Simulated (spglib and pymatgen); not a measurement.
```cif
data_C4Co2Er2
_chemical_formula_sum 'Er2 Co2 C4'
_space_group_name_H-M_alt 'Amm2'
_space_group_IT_number 38
_space_group_name_Hall 'A 2 -2'
_cell_length_a 3.49417
_cell_length_b 4.46009
_cell_length_c 5.93895
_cell_angle_alpha 90.000
_cell_angle_beta 90.000
_cell_angle_gamma 90.000
loop_
_space_group_symop_operation_xyz
  'x, y, z'
  '-x, -y, z'
  '-x, y, z'
  'x, -y, z'
  'x, y+1/2, z+1/2'
  '-x, -y+1/2, z+1/2'
  '-x, y+1/2, z+1/2'
  'x, -y+1/2, z+1/2'
loop_
_atom_site_label
_atom_site_type_symbol
_atom_site_symmetry_multiplicity
_atom_site_Wyckoff_symbol
_atom_site_fract_x
_atom_site_fract_y
_atom_site_fract_z
_atom_site_occupancy
Er1 Er 2 a 0.00000 0.00000 0.99127 1
Co1 Co 2 b 0.50000 0.50000 0.10756 1
C1 C 4 e 0.50000 0.15427 0.29843 1
```

### Question
What layers does a cut along (100) meet, and what is the surface unit cell?

### Answer
Surface mesh 3.714 Å × 3.714 Å, angle 106.2°, area 13.24 Å². The stacking repeats (up to a lateral shift) every 3.494 Å. Layers (atoms within 0.1 Å grouped), per mesh:

```csv
layer,height (Å),atoms,gap to next (Å)
1,0.00,C2 Co,1.75
2,1.75,Er,1.75
```

Coordinates from mp-13501 of the Materials Project (computed, not measured). (spglib and pymatgen; tolerance 0.01 Å.)
